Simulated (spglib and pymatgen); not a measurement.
Space group Imma (No. 74); a = 7.3891 Å, b = 7.4842 Å, c = 10.5272 Å, α = β = γ = 90.00°

```json
[
 {"atom": "Cs", "site": "4e", "symmetry": "mm2", "x": "0.0000", "y": "0.2500", "z": "0.6208"},
 {"atom": "Mg", "site": "4c", "symmetry": ".2/m.", "x": "0.2500", "y": "0.2500", "z": "0.2500"},
 {"atom": "Fe", "site": "4a", "symmetry": "2/m..", "x": "0.0000", "y": "0.0000", "z": "0.0000"},
 {"atom": "F", "site": "4e", "symmetry": "mm2", "x": "0.0000", "y": "0.7500", "z": "0.0673"},
 {"atom": "F", "site": "4e", "symmetry": "mm2", "x": "0.0000", "y": "0.2500", "z": "0.3164"},
 {"atom": "F", "site": "16j", "symmetry": "1", "x": "0.1886", "y": "0.0557", "z": "0.1224"}
]
```

Q: Do the factor-group analysis of the Γ-point phonons.

A: Point group mmm, 18 atoms in the primitive cell, 54 modes. Γ = 6Ag + 3B1g + 6B2g + 6B3g + 5Au + 10B1u + 9B2u + 9B3u. Acoustic: B1u + B2u + B3u. IR active: 9B1u + 8B2u + 8B3u. Raman active: 6Ag + 3B1g + 6B2g + 6B3g. Silent: 5Au. (Labels as in phonopy's character tables, standard setting.)

The structure is the DFT-relaxed one (GGA, GGA+U or r2SCAN) of Materials Project entry mp-1225928. By spglib and pymatgen, symprec 0.01 Å.
